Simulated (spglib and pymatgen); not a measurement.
```
CELL_PARAMETERS angstrom
      8.87479     0.00000     0.00000
      0.00000     3.13313     0.00000
     -3.04319     0.00000    12.07610
ATOMIC_POSITIONS crystal
  Ca 0.61610 0.25000 0.66850
  Ca 0.38390 0.75000 0.33150
  Ca 0.99340 0.25000 0.64970
  Ca 0.00660 0.75000 0.35030
  Ca 0.33120 0.75000 0.05240
  Ca 0.66880 0.25000 0.94760
  Rh 0.27170 0.25000 0.54430
  Rh 0.72830 0.75000 0.45570
  Rh 0.99950 0.75000 0.89170
  Rh 0.00050 0.25000 0.10830
  Rh 0.64560 0.25000 0.19410
  Rh 0.35440 0.75000 0.80590
  O  0.87520 0.25000 0.81990
  O  0.12480 0.75000 0.18010
  O  0.78700 0.75000 0.61680
  O  0.21300 0.25000 0.38320
  O  0.12860 0.75000 0.54760
  O  0.87140 0.25000 0.45240
  O  0.41430 0.75000 0.55020
  O  0.58570 0.25000 0.44980
  O  0.32670 0.25000 0.70550
  O  0.67330 0.75000 0.29450
  O  0.58040 0.75000 0.80860
  O  0.41960 0.25000 0.19140
  O  0.12400 0.75000 0.78520
  O  0.87600 0.25000 0.21480
  O  0.39130 0.25000 0.91330
  O  0.60870 0.75000 0.08670
  O  0.11700 0.25000 0.98580
  O  0.88300 0.75000 0.01420
```

Question: Convert this structure to an XYZ file.

Answer: 
```xyz
30
Lattice="8.8748 0.0000 0.0000 0.0000 3.1331 0.0000 -3.0432 0.0000 12.0761" Properties=species:S:1:pos:R:3 pbc="T T T"
Ca     3.4334     0.7833     8.0729
Ca     2.3982     2.3498     4.0032
Ca     6.8391     0.7833     7.8458
Ca    -1.0075     2.3498     4.2303
Ca     2.7799     2.3498     0.6328
Ca     3.0517     0.7833    11.4433
Rh     0.7549     0.7833     6.5730
Rh     5.0767     2.3498     5.5031
Rh     6.1567     2.3498    10.7683
Rh    -0.3251     0.7833     1.3078
Rh     5.1389     0.7833     2.3440
Rh     0.6927     2.3498     9.7321
O      5.2721     0.7833     9.9012
O      0.5595     2.3498     2.1749
O      5.1074     2.3498     7.4485
O      0.7242     0.7833     4.6276
O     -0.5252     2.3498     6.6129
O      6.3568     0.7833     5.4632
O      2.0025     2.3498     6.6443
O      3.8291     0.7833     5.4318
O      0.7524     0.7833     8.5197
O      5.0792     2.3498     3.5564
O      2.6902     2.3498     9.7647
O      3.1414     0.7833     2.3114
O     -1.2890     2.3498     9.4822
O      7.1206     0.7833     2.5939
O      0.6934     0.7833    11.0291
O      5.1382     2.3498     1.0470
O     -1.9616     0.7833    11.9046
O      7.7932     2.3498     0.1715
```

Structure: Materials Project mp-1193602, relaxed with DFT. By spglib and pymatgen, symprec 0.01 Å.
